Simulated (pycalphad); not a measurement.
Effect of Fe content in Al-Fe

Computed with pycalphad from the COST 507 light-alloy database (1999), at 1 atm. The database dates from 1999; later assessments differ in places, in temperatures and in the compounds included. Amounts are mole fractions of atoms.

```csv
alloy,liquidus (K),first solid,solidus (K),phases at 850 K
Al-1.29Fe (at.%),967,AL13FE4,927,"FCC_A1 0.95, AL13FE4 0.05"
Al-2.59Fe (at.%),1056,AL13FE4,927,"FCC_A1 0.89, AL13FE4 0.11"
Al-5.17Fe (at.%),1168,AL13FE4,927,"FCC_A1 0.78, AL13FE4 0.22"
Al-20.68Fe (at.%),1416,AL13FE4,927,"AL13FE4 0.87, FCC_A1 0.13"
```

Database names, with the compositions (at.%) that they take in these runs: AL13FE4: Al 75 Fe 24. FCC_A1 is fcc.
